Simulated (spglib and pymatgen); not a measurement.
Space group P-4m2 (No. 115); a = b = 3.9137 Å, c = 8.5853 Å, α = β = γ = 90.00°

| atom | site | symmetry | x | y | z |
|---|---|---|---|---|---|
| Hf | 2g | 2mm. | 0.5000 | 0.0000 | 0.2628 |
| Cu | 1a | -4m2 | 0.0000 | 0.0000 | 0.0000 |
| Sb | 1b | -4m2 | 0.5000 | 0.5000 | 0.0000 |
| Sb | 2g | 2mm. | 0.0000 | 0.5000 | 0.3774 |

Decompose the zone-centre vibrations into irreducible representations and say which are IR or Raman active.

Point group -42m, 6 atoms in the primitive cell, 18 modes. Γ = 2A1 + 4B2 + 6E. Acoustic: B2 + E. IR active: 3B2 + 5E. Raman active: 2A1 + 3B2 + 5E. Silent: none. (Labels as in phonopy's character tables, standard setting.)

The structure is the DFT-relaxed one (GGA, GGA+U or r2SCAN) of Materials Project entry mp-19928. (spglib and pymatgen; tolerance 0.01 Å.)
